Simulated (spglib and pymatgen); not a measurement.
Space group Cc (No. 9); a = 15.864 Å, b = 6.220 Å, c = 10.735 Å, α = γ = 90.00°, β = 102.54°

| atom | site | symmetry | x | y | z |
|---|---|---|---|---|---|
| Rb | 4a | 1 | 0.4985 | 0.7448 | 0.2498 |
| Rb | 4a | 1 | 0.3067 | 0.2330 | 0.3481 |
| Rb | 4a | 1 | 0.1945 | 0.7332 | 0.1522 |
| H | 4a | 1 | 0.0003 | 0.0242 | 0.9921 |
| Se | 4a | 1 | 0.3847 | 0.2751 | 0.0367 |
| Se | 4a | 1 | 0.1176 | 0.2246 | 0.9642 |
| O | 4a | 1 | 0.3422 | 0.4831 | 0.1000 |
| O | 4a | 1 | 0.1564 | 0.0144 | 0.8997 |
| O | 4a | 1 | 0.4928 | 0.3294 | 0.0554 |
| O | 4a | 1 | 0.0058 | 0.1756 | 0.9425 |
| O | 4a | 1 | 0.3719 | 0.0458 | 0.1110 |
| O | 4a | 1 | 0.1258 | 0.5474 | 0.3887 |
| O | 4a | 1 | 0.3448 | 0.7428 | 0.3798 |
| O | 4a | 1 | 0.1539 | 0.2414 | 0.1209 |

Primitive lattice vectors (Å):
```
 7.9320  -3.1100   0.0000
 7.9320   3.1100   0.0000
-2.3305   0.0000  10.4794
```

Question: Give the reciprocal lattice vectors (with 2π) and the volume of the Brillouin zone.

Answer: rows in 1/Å:
```
 0.3961  -1.0102   0.0881
 0.3961   1.0102   0.0881
 0.0000   0.0000   0.5996
```

Zone volume 0.4798 Å⁻³.

Question: How many irreducible k-points remain of a Γ-centred 4×4×2 mesh, with time reversal?

Answer: 14 of 32.

The structure is the DFT-relaxed one (GGA, GGA+U or r2SCAN) of Materials Project entry mp-1219652. Analysis: spglib and pymatgen, 0.01 Å.
